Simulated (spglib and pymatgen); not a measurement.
Space group Pnma (No. 62); a = 8.4484 Å, b = 4.5390 Å, c = 10.3418 Å, α = β = γ = 90.00°

| atom | site | symmetry | x | y | z |
|---|---|---|---|---|---|
| Sr | 4c | .m. | 0.1864 | 0.2500 | 0.1296 |
| I | 4c | .m. | 0.0017 | 0.2500 | 0.6757 |
| Cl | 4c | .m. | 0.3471 | 0.2500 | 0.4501 |

Question: List all atoms of the conventional cell.

Answer: 12 atoms, in fractional coordinates:

| atom | x | y | z |
|---|---|---|---|
| Sr | 0.1864 | 0.2500 | 0.1296 |
| Sr | 0.3136 | 0.7500 | 0.6296 |
| Sr | 0.6864 | 0.2500 | 0.3704 |
| Sr | 0.8136 | 0.7500 | 0.8704 |
| I | 0.0017 | 0.2500 | 0.6757 |
| I | 0.4983 | 0.7500 | 0.1757 |
| I | 0.5017 | 0.2500 | 0.8243 |
| I | 0.9983 | 0.7500 | 0.3243 |
| Cl | 0.1529 | 0.7500 | 0.9501 |
| Cl | 0.3471 | 0.2500 | 0.4501 |
| Cl | 0.6529 | 0.7500 | 0.5499 |
| Cl | 0.8471 | 0.2500 | 0.0499 |

Coordinates from mp-1208666 of the Materials Project (computed, not measured). Worked out with spglib and pymatgen to 0.01 Å.
